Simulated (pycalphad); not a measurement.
Source of the numbers: pycalphad with the COST 507 light-alloy database (1999); pressure 1 atm. The data set is of 1999 and partly superseded. Amounts are mole fractions of atoms. Diffusion is slow at the low end, where real alloys seldom reach equilibrium.

**Question.** Give the equilibrium state of Ti-12.42Al (wt.%) at 800 K.

**Answer.** ALM_D019, fraction 0.885, with 13.2 Al wt.%; HCP_A3, fraction 0.115, with 6.8 Al wt.%.

**Question.** Give the equilibrium state of Ti-12.42Al (wt.%) at 1400 K.

**Answer.** BCC_A2, fraction 0.740, with 12.1 Al wt.%; HCP_A3, fraction 0.260, with 13.3 Al wt.%.

Database names, with the compositions (at.%) that they take in these runs: ALM_D019: Ti 77-79 Al 21-23. BCC_A2 is bcc; HCP_A3 is hcp.
